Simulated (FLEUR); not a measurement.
# CrRh3: parallel and opposed starts

Aim: find out whether CrRh3 carries moments, and which collinear order costs least.

Method: PBE; all-electron FLAPW, Dirac cores, scalar-relativistic bands, in FLEUR MaX-R8.1.

Most raw output is cut from this account.

### 1. The structure

It takes space group Pm-3m (No. 221, cubic). Conventional cell: a = 3.791 Å, b = 3.791 Å, c = 3.791 Å, α = 90.00°, β = 90.00°, γ = 90.00°. Nearest to Cr lie 12 Rh at 2.68 Å. Nearest to Rh lie 4 Cr at 2.68 Å and 8 Rh at 2.68 Å. Farther neighbours are not listed.

As a file:

```xyz
4
Lattice="3.7906 0.0000 0.0000 0.0000 3.7906 0.0000 0.0000 0.0000 3.7906" Properties=species:S:1:pos:R:3 pbc="T T T"
Cr    0.0000    0.0000    0.0000
Rh    0.0000    1.8953    1.8953
Rh    1.8953    1.8953    0.0000
Rh    1.8953    0.0000    1.8953
```

The cell comes from a database of computed structures and need not be the stable phase.

### 2. Run 1 (ferro +)

The parallel start comes first: it shows whether parallel moments hold.

inpgen writes inp.xml from crystal.txt; cutoffs, mixing, functional, smearing and local orbitals are then set in the file. The k list default-1 (kpts.xml, not shown) is a Γ-centred 8×8×8 mesh; where the ranks do not divide the number of points, some are split in two of half the weight.

Contents of inp.xml:

```
<?xml version="1.0" encoding="UTF-8" standalone="no"?>
<fleurInput fleurInputVersion="0.39">
   <comment>
      CrRh3
   </comment>
   <calculationSetup>
      <cutoffs Kmax="3.6" Gmax="10.8" GmaxXC="10.8" numbands="0"/>
      <scfLoop itmax="90" minDistance="0.00002" maxIterBroyd="15" imix="Anderson" alpha="0.05" precondParam="0.0" spinf="2.0" sdNocoIR="T"/>
      <coreElectrons ctail="T" frcor="F" kcrel="0" coretail_lmax="0"/>
      <xcFunctional name="pbe" relativisticCorrections="F"/>
      <magnetism jspins="2"/>
      <soc l_soc="F" theta="0.0" phi="0.0" spav="F"/>
      <expertModes spex="0" secvar="F"/>
      <geometryOptimization l_f="F" forcealpha="1.0" forcemix="BFGS" epsdisp="0.00001" epsforce="0.00001"/>
      <ldaU l_linMix="F" mixParam="0.05" spinf="1.0"/>
   </calculationSetup>
   <cell>
      <bzIntegration valenceElectrons="59.0" mode="hist" fermiSmearingEnergy="0.00183747">
         <kPointListSelection listName="default-1"/>
         <xi:include xmlns:xi="http://www.w3.org/2001/XInclude" href="kpts.xml"> </xi:include>
      </bzIntegration>
      <xi:include xmlns:xi="http://www.w3.org/2001/XInclude" href="sym.xml"> </xi:include>
      <bulkLattice scale="1.0">
         <bravaisMatrix>
            <row-1>    7.1631071504005668     0.0000000000000000     0.0000000000000000</row-1>
            <row-2>    0.0000000000000000     7.1631071504005668     0.0000000000000000</row-2>
            <row-3>    0.0000000000000000     0.0000000000000000     7.1631071504005668</row-3>
         </bravaisMatrix>
      </bulkLattice>
   </cell>
   <atomSpecies>
      <species name="Chromium (2.500" element="Cr" atomicNumber="24">
         <mtSphere radius="2.47" gridPoints="817" logIncrement="0.015"/>
         <atomicCutoffs lmax="10" lnonsphr="8"/>
         <electronConfig flipSpins="F">
            <coreConfig>(1s1/2) (2s1/2) (2p1/2) (2p3/2)</coreConfig>
            <valenceConfig>(3s1/2) (3p1/2) (3p3/2) (4s1/2) (3d3/2) (3d5/2)</valenceConfig>
            <stateOccupation state="(4s1/2)" spinUp="0.5" spinDown="0.5"/>
            <stateOccupation state="(3d3/2)" spinUp="1.0" spinDown="1.0"/>
            <stateOccupation state="(3d5/2)" spinUp="2.75" spinDown="0.25"/>
         </electronConfig>
         <energyParameters s="4" p="4" d="3" f="4"/>
         <lo type="SCLO" l="0" n="3" eDeriv="0"/>
         <lo type="SCLO" l="1" n="3" eDeriv="0"/>
      </species>
      <species name="Rhodium (Rh)" element="Rh" atomicNumber="45">
         <mtSphere radius="2.47" gridPoints="817" logIncrement="0.016"/>
         <atomicCutoffs lmax="10" lnonsphr="8"/>
         <electronConfig flipSpins="F">
            <coreConfig>(1s1/2) (2s1/2) (2p1/2) (2p3/2) (3s1/2) (3p1/2) (3p3/2) (4s1/2) (3d3/2) (3d5/2)</coreConfig>
            <valenceConfig>(4p1/2) (4p3/2) (5s1/2) (4d3/2) (4d5/2)</valenceConfig>
            <stateOccupation state="(5s1/2)" spinUp="0.500000" spinDown="0.500000"/>
            <stateOccupation state="(4d3/2)" spinUp="1.600000" spinDown="1.600000"/>
            <stateOccupation state="(4d5/2)" spinUp="2.400000" spinDown="2.400000"/>
         </electronConfig>
         <energyParameters s="5" p="5" d="4" f="4"/>
         <lo type="SCLO" l="1" n="4" eDeriv="0"/>
      </species>
   </atomSpecies>
   <atomGroups>
      <atomGroup species="Chromium (2.500">
         <relPos label="                   1">.0000000000 .0000000000 .0000000000</relPos>
         <force calculate="T" relaxXYZ="TTT"/>
      </atomGroup>
      <atomGroup species="Rhodium (Rh)">
         <relPos label="                   2">.0000000000 1.000/2.000 1.000/2.000</relPos>
         <relPos label="                   3">1.000/2.000 1.000/2.000 .0000000000</relPos>
         <relPos label="                   4">1.000/2.000 .0000000000 1.000/2.000</relPos>
         <force calculate="T" relaxXYZ="TTT"/>
      </atomGroup>
   </atomGroups>
   <output dos="F" band="F" slice="F">
      <bandDOS minEnergy="-.5*Htr" maxEnergy="0.5*Htr" sigma="0.015" storeEVData="T"/>
      <plotting iplot="0" polar="F">
         <plot TwoD="T" vec1="  1.0  0.0  0.0" vec2="  0.0  1.0  0.0" vec3="  0.0  0.0  1.0" zero="  0.0  0.0  0.0" file="plot"/>
      </plotting>
      <moessbauerParams electricFieldGradient="F" isomerShift="F" coreHyperfine="F" valenceHyperfine="F"/>
   </output>
</fleurInput>
```

Contents of crystal.txt:

```
CrRh3
&input film=F cartesian=F /
3.79055306330  0.00000000000  0.00000000000
0.00000000000  3.79055306330  0.00000000000
0.00000000000  0.00000000000  3.79055306330
1.8897261246
1.0 1.0 1.0

4
24 0.00000000000  0.00000000000  0.00000000000 : 2.500
45 0.00000000000  0.50000000000  0.50000000000
45 0.50000000000  0.50000000000  0.00000000000
45 0.50000000000  0.00000000000  0.50000000000

&kpt div1=8 div2=8 div3=8 gamma=T /
```

Launch:

```
OMP_NUM_THREADS=1 inpgen -f crystal.txt > inpgen.log  # inp.xml is then edited as shown
OMP_NUM_THREADS=1 mpirun -n 4 fleur_MPI > fleur.log
```

Wall time 32 s (4 MPI ranks of Intel Xeon 6975P-C (Granite Rapids), shared host); peak memory 0.29 GiB; 2.1 min of CPU time.

Spin moment in the muffin-tin sphere by atom:

| atom | spin moment in the muffin-tin sphere (μB) |
| --- | --- |
| Cr1 | 1.97 |
| Rh2 | -0.23 |
| Rh3 | -0.23 |
| Rh4 | -0.23 |

Read from the output:

* free energy: -419238.0803 eV
* program's band gap on this mesh (in a metal only a level spacing): 0.01847 eV
* magnetization: 1.324 μB
* final state: ferromagnetic, with opposed induced moments

After 26 cycles the largest moment stands at 1.97 μB.

### 3. Run 2 (antiferro q=(0,0,1/2) +-)

An opposed order shows whether neighbours prefer unlike signs.

This order needs a doubled cell of 8 atoms. The mesh is halved along the doubled vector, so that both cells sample the same points. The k list default-1 (kpts.xml, not shown) is a Γ-centred 8×8×4 mesh.

Changes to inp.xml since step 2:

```diff
@@ -17,3 +17,3 @@
    <cell>
-      <bzIntegration valenceElectrons="59.0" mode="hist" fermiSmearingEnergy="0.00183747">
+      <bzIntegration valenceElectrons="118.0" mode="hist" fermiSmearingEnergy="0.00183747">
          <kPointListSelection listName="default-1"/>
@@ -26,3 +26,3 @@
             <row-2>    0.0000000000000000     7.1631071504005668     0.0000000000000000</row-2>
-            <row-3>    0.0000000000000000     0.0000000000000000     7.1631071504005668</row-3>
+            <row-3>    0.0000000000000000     0.0000000000000000    14.3262143008011336</row-3>
          </bravaisMatrix>
@@ -40,2 +40,16 @@
             <stateOccupation state="(3d5/2)" spinUp="2.75" spinDown="0.25"/>
+         </electronConfig>
+         <energyParameters s="4" p="4" d="3" f="4"/>
+         <lo type="SCLO" l="0" n="3" eDeriv="0"/>
+         <lo type="SCLO" l="1" n="3" eDeriv="0"/>
+      </species>
+      <species name="Chromium (-2.500" element="Cr" atomicNumber="24">
+         <mtSphere radius="2.47" gridPoints="817" logIncrement="0.015"/>
+         <atomicCutoffs lmax="10" lnonsphr="8"/>
+         <electronConfig flipSpins="F">
+            <coreConfig>(1s1/2) (2s1/2) (2p1/2) (2p3/2)</coreConfig>
+            <valenceConfig>(3s1/2) (3p1/2) (3p3/2) (4s1/2) (3d3/2) (3d5/2)</valenceConfig>
+            <stateOccupation state="(4s1/2)" spinUp="0.5" spinDown="0.5"/>
+            <stateOccupation state="(3d3/2)" spinUp="1.0" spinDown="1.0"/>
+            <stateOccupation state="(3d5/2)" spinUp="0.25" spinDown="2.75"/>
          </electronConfig>
@@ -64,6 +78,19 @@
       </atomGroup>
+      <atomGroup species="Chromium (-2.500">
+         <relPos label="                   2">.0000000000 .0000000000 1.000/2.000</relPos>
+         <force calculate="T" relaxXYZ="TTT"/>
+      </atomGroup>
       <atomGroup species="Rhodium (Rh)">
-         <relPos label="                   2">.0000000000 1.000/2.000 1.000/2.000</relPos>
-         <relPos label="                   3">1.000/2.000 1.000/2.000 .0000000000</relPos>
-         <relPos label="                   4">1.000/2.000 .0000000000 1.000/2.000</relPos>
+         <relPos label="                   3">.0000000000 1.000/2.000 1.000/4.000</relPos>
+         <relPos label="                   4">.0000000000 1.000/2.000 -1.000/4.000</relPos>
+         <relPos label="                   7">1.000/2.000 .0000000000 1.000/4.000</relPos>
+         <relPos label="                   8">1.000/2.000 .0000000000 -1.000/4.000</relPos>
+         <force calculate="T" relaxXYZ="TTT"/>
+      </atomGroup>
+      <atomGroup species="Rhodium (Rh)">
+         <relPos label="                   5">1.000/2.000 1.000/2.000 .0000000000</relPos>
+         <force calculate="T" relaxXYZ="TTT"/>
+      </atomGroup>
+      <atomGroup species="Rhodium (Rh)">
+         <relPos label="                   6">1.000/2.000 1.000/2.000 1.000/2.000</relPos>
          <force calculate="T" relaxXYZ="TTT"/>
```

Contents of crystal.txt:

```
CrRh3
&input film=F cartesian=F /
3.79055306330  0.00000000000  0.00000000000
0.00000000000  3.79055306330  0.00000000000
0.00000000000  0.00000000000  7.58110612660
1.8897261246
1.0 1.0 1.0

8
24 0.00000000000  0.00000000000  0.00000000000 : 2.500
24 0.00000000000  0.00000000000  0.50000000000 : -2.500
45 0.00000000000  0.50000000000  0.25000000000
45 0.00000000000  0.50000000000  0.75000000000
45 0.50000000000  0.50000000000  0.00000000000
45 0.50000000000  0.50000000000  0.50000000000
45 0.50000000000  0.00000000000  0.25000000000
45 0.50000000000  0.00000000000  0.75000000000

&kpt div1=8 div2=8 div3=4 gamma=T /
```

Elapsed: 3.5 min, on 4 MPI ranks; peak memory 0.52 GiB.

Spin moment in the muffin-tin sphere by atom:

```
atom  spin moment in the muffin-tin sphere (μB)
 Cr1                                       1.81
 Cr2                                      -1.81
 Rh3                                       0.00
 Rh4                                       0.00
 Rh5                                      -0.02
 Rh6                                       0.02
 Rh7                                       0.00
 Rh8                                       0.00
```

Read from the output:

```
free energy                                                       : -838475.9987 eV
program's band gap on this mesh (in a metal only a level spacing) : 0.003312 eV
magnetization                                                     : 0 μB
final state                                                       : antiferromagnetic
```

It lies 80.9 meV a seeded atom over the first start, and its largest moment is 1.81 μB against 1.97 μB.

### 4. Run 3 (antiferro q=(1/2,1/2,1/2) +-)

Reversing part of the moments tests the sign of the couplings between them.

This order needs a doubled cell of 8 atoms. The mesh is halved along the doubled vector, so that both cells sample the same points. The k list default-1 (kpts.xml, not shown) is a Γ-centred 4×8×8 mesh.

Changes to inp.xml since step 3:

```diff
@@ -24,5 +24,5 @@
          <bravaisMatrix>
-            <row-1>    7.1631071504005668     0.0000000000000000     0.0000000000000000</row-1>
-            <row-2>    0.0000000000000000     7.1631071504005668     0.0000000000000000</row-2>
-            <row-3>    0.0000000000000000     0.0000000000000000    14.3262143008011336</row-3>
+            <row-1>   14.3262143008011336     0.0000000000000000     0.0000000000000000</row-1>
+            <row-2>    7.1631071504005668     7.1631071504005668     0.0000000000000000</row-2>
+            <row-3>    7.1631071504005668     0.0000000000000000     7.1631071504005668</row-3>
          </bravaisMatrix>
@@ -79,3 +79,3 @@
       <atomGroup species="Chromium (-2.500">
-         <relPos label="                   2">.0000000000 .0000000000 1.000/2.000</relPos>
+         <relPos label="                   2">1.000/2.000 .0000000000 .0000000000</relPos>
          <force calculate="T" relaxXYZ="TTT"/>
@@ -83,6 +83,4 @@
       <atomGroup species="Rhodium (Rh)">
-         <relPos label="                   3">.0000000000 1.000/2.000 1.000/4.000</relPos>
-         <relPos label="                   4">.0000000000 1.000/2.000 -1.000/4.000</relPos>
-         <relPos label="                   7">1.000/2.000 .0000000000 1.000/4.000</relPos>
-         <relPos label="                   8">1.000/2.000 .0000000000 -1.000/4.000</relPos>
+         <relPos label="                   3">1.000/2.000 1.000/2.000 1.000/2.000</relPos>
+         <relPos label="                   4">.0000000000 1.000/2.000 1.000/2.000</relPos>
          <force calculate="T" relaxXYZ="TTT"/>
@@ -90,7 +88,6 @@
       <atomGroup species="Rhodium (Rh)">
-         <relPos label="                   5">1.000/2.000 1.000/2.000 .0000000000</relPos>
-         <force calculate="T" relaxXYZ="TTT"/>
-      </atomGroup>
-      <atomGroup species="Rhodium (Rh)">
-         <relPos label="                   6">1.000/2.000 1.000/2.000 1.000/2.000</relPos>
+         <relPos label="                   5">.0000000000 1.000/2.000 .0000000000</relPos>
+         <relPos label="                   6">1.000/2.000 1.000/2.000 .0000000000</relPos>
+         <relPos label="                   7">.0000000000 .0000000000 1.000/2.000</relPos>
+         <relPos label="                   8">1.000/2.000 .0000000000 1.000/2.000</relPos>
          <force calculate="T" relaxXYZ="TTT"/>
```

Contents of crystal.txt:

```
CrRh3
&input film=F cartesian=F /
7.58110612660  0.00000000000  0.00000000000
3.79055306330  3.79055306330  0.00000000000
3.79055306330  0.00000000000  3.79055306330
1.8897261246
1.0 1.0 1.0

8
24 0.00000000000  0.00000000000  0.00000000000 : 2.500
24 0.50000000000  0.00000000000  0.00000000000 : -2.500
45 0.50000000000  0.50000000000  0.50000000000
45 0.00000000000  0.50000000000  0.50000000000
45 0.00000000000  0.50000000000  0.00000000000
45 0.50000000000  0.50000000000  0.00000000000
45 0.00000000000  0.00000000000  0.50000000000
45 0.50000000000  0.00000000000  0.50000000000

&kpt div1=4 div2=8 div3=8 gamma=T /
```

Elapsed: 2.7 min, on 4 MPI ranks; peak memory 0.49 GiB.

Spin moment in the muffin-tin sphere by atom:

```csv
atom,spin moment in the muffin-tin sphere (μB)
Cr1,2.18
Cr2,-2.18
Rh3,0.00
Rh4,0.00
Rh5,0.00
Rh6,0.00
Rh7,0.00
Rh8,0.00
```

This step gave:

```yaml
free_energy: -838476.1510 eV
program_s_band_gap_on_this_mesh_in_a_metal_only_a_level_spacing: 4.47e-8 eV
magnetization: 0 μB
final_state: antiferromagnetic
```

It lies 4.79 meV a seeded atom over the first start, and its largest moment is 2.18 μB against 1.97 μB.

### 5. Start 4: antiferro q=(0,1/2,1/2) +-

This order needs a doubled cell of 8 atoms. The mesh is halved along the doubled vector, so that both cells sample the same points. The k list default-1 (kpts.xml, not shown) is a Γ-centred 8×4×8 mesh.

Changes to inp.xml since step 4:

```diff
@@ -24,5 +24,5 @@
          <bravaisMatrix>
-            <row-1>   14.3262143008011336     0.0000000000000000     0.0000000000000000</row-1>
-            <row-2>    7.1631071504005668     7.1631071504005668     0.0000000000000000</row-2>
-            <row-3>    7.1631071504005668     0.0000000000000000     7.1631071504005668</row-3>
+            <row-1>    7.1631071504005668     0.0000000000000000     0.0000000000000000</row-1>
+            <row-2>    0.0000000000000000    14.3262143008011336     0.0000000000000000</row-2>
+            <row-3>    0.0000000000000000     7.1631071504005668     7.1631071504005668</row-3>
          </bravaisMatrix>
@@ -79,3 +79,3 @@
       <atomGroup species="Chromium (-2.500">
-         <relPos label="                   2">1.000/2.000 .0000000000 .0000000000</relPos>
+         <relPos label="                   2">.0000000000 1.000/2.000 .0000000000</relPos>
          <force calculate="T" relaxXYZ="TTT"/>
@@ -83,3 +83,3 @@
       <atomGroup species="Rhodium (Rh)">
-         <relPos label="                   3">1.000/2.000 1.000/2.000 1.000/2.000</relPos>
+         <relPos label="                   3">.0000000000 .0000000000 1.000/2.000</relPos>
          <relPos label="                   4">.0000000000 1.000/2.000 1.000/2.000</relPos>
@@ -88,6 +88,9 @@
       <atomGroup species="Rhodium (Rh)">
-         <relPos label="                   5">.0000000000 1.000/2.000 .0000000000</relPos>
-         <relPos label="                   6">1.000/2.000 1.000/2.000 .0000000000</relPos>
-         <relPos label="                   7">.0000000000 .0000000000 1.000/2.000</relPos>
-         <relPos label="                   8">1.000/2.000 .0000000000 1.000/2.000</relPos>
+         <relPos label="                   5">1.000/2.000 1.000/4.000 .0000000000</relPos>
+         <relPos label="                   6">1.000/2.000 -1.000/4.000 .0000000000</relPos>
+         <force calculate="T" relaxXYZ="TTT"/>
+      </atomGroup>
+      <atomGroup species="Rhodium (Rh)">
+         <relPos label="                   7">1.000/2.000 -1.000/4.000 1.000/2.000</relPos>
+         <relPos label="                   8">1.000/2.000 1.000/4.000 1.000/2.000</relPos>
          <force calculate="T" relaxXYZ="TTT"/>
```

Contents of crystal.txt:

```
CrRh3
&input film=F cartesian=F /
3.79055306330  0.00000000000  0.00000000000
0.00000000000  7.58110612660  0.00000000000
0.00000000000  3.79055306330  3.79055306330
1.8897261246
1.0 1.0 1.0

8
24 0.00000000000  0.00000000000  0.00000000000 : 2.500
24 0.00000000000  0.50000000000  0.00000000000 : -2.500
45 0.00000000000  0.00000000000  0.50000000000
45 0.00000000000  0.50000000000  0.50000000000
45 0.50000000000  0.25000000000  0.00000000000
45 0.50000000000  0.75000000000  0.00000000000
45 0.50000000000  0.75000000000  0.50000000000
45 0.50000000000  0.25000000000  0.50000000000

&kpt div1=8 div2=4 div3=8 gamma=T /
```

It took 5 min on 4 MPI ranks; peak memory 0.59 GiB; 20 min of CPU time.

Read from the output:

- free energy: -838475.9096 eV
- program's band gap on this mesh (in a metal only a level spacing): 0.004293 eV
- magnetization: 0 μB
- final state: antiferromagnetic
- largest moment: 1.736 μB

It lies 125 meV a seeded atom over the first start, and its largest moment is 1.74 μB against 1.97 μB.

(Continued in part 2 of 2.)

[Logs and program files are shortened in this print: banners, set-up blocks, solver, clock and traceback lines can be left out without a mark of their own.]

[Logs are printed without paths, hosts, clocks, repeated set-up lines and the standing remarks that a program may print on its own settings, such as how far it seeks lower states.]

[Hosts, paths, dates, database ids (printed as entryN), source tags and the programs' standing remarks are cut or masked in the printed files.]

[Where a cell is said to come from a database of computed structures, the database is the Materials Project.]
